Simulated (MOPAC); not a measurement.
A run for MOPAC: PM3 on PH3 (SMILES P).

```
PM3 1SCF PRECISE CHARGE=0 THREADS=1
H3P

P      0.01028948 1    -0.00362981 1     0.45703011 1
H      0.66364868 1     1.25166650 1     0.51941589 1
H     -0.11780793 1     0.02384169 1    -0.95601945 1
H     -1.27439810 1     0.54913849 1     0.68185809 1
```

Program output:

```
*******************************************************************************
 **                                                                           **
 **                              MOPAC v23.2.5                                **
 **                                                                           **
 *******************************************************************************
 ** MOPAC's Digital Object Identifier: https://doi.org/10.5281/zenodo.6511958 **
 **                                                                           **
 ** Please cite the open-source release paper for use of this MOPAC version:  **
 ** J. E. Moussa and J. J. P. Stewart (2026)                                  **
 ** MOPAC: An open-source semiempirical molecular orbital program             **
 ** J. Open Source Softw., 11(119), 8025, https://doi.org/10.21105/joss.08025 **
 *******************************************************************************

                              PM3 CALCULATION RESULTS

 *******************************************************************************
 *  PM3        - The PM3 Hamiltonian to be used
 *
 *
 *
 *                 CHARGE ON SYSTEM = 0
 *
 *
 *
 *  PRECISE    - TIGHTER CRITERIA TO BE USED
 *  1SCF       - DO 1 SCF AND THEN STOP
 *  THREADS=1  - MULTI-THREADING NOT USED
 *  T=         - A TIME OF 172800.0 SECONDS REQUESTED
 *  DUMP=N     - RESTART FILE WRITTEN EVERY 7200.0 SECONDS REQUESTED
 *******************************************************************************
PM3 1SCF PRECISE CHARGE=0 THREADS=1
 H3P

   ATOM   CHEMICAL          X               Y               Z
  NUMBER   SYMBOL      (ANGSTROMS)     (ANGSTROMS)     (ANGSTROMS)

     1       P          0.01028948  *  -0.00362981  *   0.45703011  *
     2       H          0.66364868  *   1.25166650  *   0.51941589  *
     3       H         -0.11780793  *   0.02384169  *  -0.95601945  *
     4       H         -1.27439810  *   0.54913849  *   0.68185809  *



          CARTESIAN COORDINATES

    NO.       ATOM           X           Y           Z

     1         P          0.0103     -0.0036      0.4570
     2         H          0.6636      1.2517      0.5194
     3         H         -0.1178      0.0238     -0.9560
     4         H         -1.2744      0.5491      0.6819

  H: (PM3): J. J. P. STEWART, J. COMP. CHEM. 10, 209 (1989).
  P: (PM3): J. J. P. STEWART, J. COMP. CHEM. 10, 209 (1989).

           Empirical Formula: H3 P  =     4 atoms



      MOLECULAR POINT GROUP   :   C3v


      RHF CALCULATION, NO. OF DOUBLY OCCUPIED LEVELS = 4


 -------------------------------------------------------------------------------
 PM3 1SCF PRECISE CHARGE=0 THREADS=1
 H3P



     1SCF WAS SPECIFIED, SO BFGS WAS NOT USED
     SCF FIELD WAS ACHIEVED


                              PM3 CALCULATION
                                                       MOPAC v23.2.5 Linux




          FINAL HEAT OF FORMATION =          2.98641 KCAL/MOL =      12.49512 KJ/MOL


          COSMO AREA              =         62.22 SQUARE ANGSTROMS
          COSMO VOLUME            =         44.53 CUBIC ANGSTROMS

          IONIZATION POTENTIAL    =          9.134441 EV
          HOMO LUMO ENERGIES (EV) =         -9.134  1.400
          NO. OF FILLED LEVELS    =          4
          MOLECULAR WEIGHT        =         33.9975         POINT GROUP:  C3v

          MOLECULAR DIMENSIONS (Angstroms)

            Atom       Atom       Distance
            H     4    H     3     2.07275
            H     3    H     2     1.79205
            H     4    P     1     0.76110


          SCF CALCULATIONS        =          1





   ATOM   CHEMICAL          X               Y               Z
  NUMBER   SYMBOL      (ANGSTROMS)     (ANGSTROMS)     (ANGSTROMS)

     1       P          0.01028948  *  -0.00362981  *   0.45703011  *
     2       H          0.66364868  *   1.25166650  *   0.51941589  *
     3       H         -0.11780793  *   0.02384169  *  -0.95601945  *
     4       H         -1.27439810  *   0.54913849  *   0.68185809  *

                             CARTESIAN COORDINATES

   1    P        0.010289480    -0.003629810     0.457030110
   2    H        0.663648680     1.251666500     0.519415890
   3    H       -0.117807930     0.023841690    -0.956019450
   4    H       -1.274398100     0.549138490     0.681858090


           Empirical Formula: H3 P  =     4 atoms



      MOLECULAR POINT GROUP   :   C3v


                  EIGENVALUES
 -25.66701 -12.33674 -12.33297  -9.13444   1.40005   1.40161   1.47389


              NET ATOMIC CHARGES AND DIPOLE CONTRIBUTIONS

  ATOM NO.   TYPE          CHARGE      No. of ELECS.   s-Pop       p-Pop
    1          P           0.440253        4.5597     1.70644     2.85330
    2          H          -0.146868        1.1469     1.14687
    3          H          -0.146527        1.1465     1.14653
    4          H          -0.146857        1.1469     1.14686
 DIPOLE           X         Y         Z       TOTAL
 POINT-CHG.     0.535    -1.295     0.792     1.609
 HYBRID        -0.870     2.104    -1.287     2.615
 SUM           -0.335     0.809    -0.495     1.006


          ATOMIC ORBITAL ELECTRON POPULATIONS

     Atom    s        px        py        pz
    1  P   1.70644   0.86665   1.06989   0.91677
    2  H   1.14687
    3  H   1.14653
    4  H   1.14686

 **********************
 *                    *
 * JOB ENDED NORMALLY *
 *                    *
 **********************




 == MOPAC DONE ==
```

The run finished.

Cost: about 0.020 core-seconds (a rough figure).
